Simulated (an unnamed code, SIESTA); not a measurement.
Ga3Pt5 (P1, 8 atoms in the cell) computed with different codes at matched settings

Relaxation of cell and atoms.

```
CELL_PARAMETERS angstrom
      3.75486    -4.00276     0.00000
      3.75486     4.00276     0.00000
      0.00000     0.00000     3.96456
ATOMIC_POSITIONS crystal
  Ga 0.98704 0.99622 0.01277
  Ga 0.73972 0.29906 0.48880
  Ga 0.27356 0.69305 0.49495
  Pt 0.51609 0.53226 0.04047
  Pt 0.98337 0.50062 0.97066
  Pt 0.49787 0.01021 0.98188
  Pt 0.20342 0.19219 0.50834
  Pt 0.79893 0.77640 0.50213
```

Shared settings, as the unnamed code writes them: kpoints.mp_grid.grid = 3 3 4; scf.occupations.method = fermi_dirac; scf.occupations.width = 0.05 eV. Potentials and cutoffs stand in the table.

| code | model | final volume (Å³/atom) | cutoff |
|---|---|---|---|
| SIESTA | GGA PBEsol, numerical atomic orbitals DZP, PseudoDojo PBEsol standard norm-conserving potentials (rewritten from UPF to PSML) | 14.71 | grid 300 Ry |
| unnamed code | PBEsol, PAW files made with PBE | 14.68 | 420 eV |

On the unnamed code's run: spin-orbit coupling is off. Spin polarisation is off.

The spread over the programs that give each value: final volume within 0.03 Å³/atom.

SIESTA uses small atom-centred bases, whose incompleteness enters pressures, forces and empty levels differently from a plane-wave cutoff. The programs treat the finite-basis stress differently while the cell relaxes: the unnamed code adds an estimate of it.

The shared mesh is coarse (it stands for a supercell whose shortest vector is 16 Å), so the values are not converged in it.

The starting cell comes from a database of computed structures (which also holds hypothetical and non-ambient phases and stackings), without a prior relaxation at this level. Its atoms were displaced at random from the sites of space group no. 65.

Keys are those of the unnamed code.
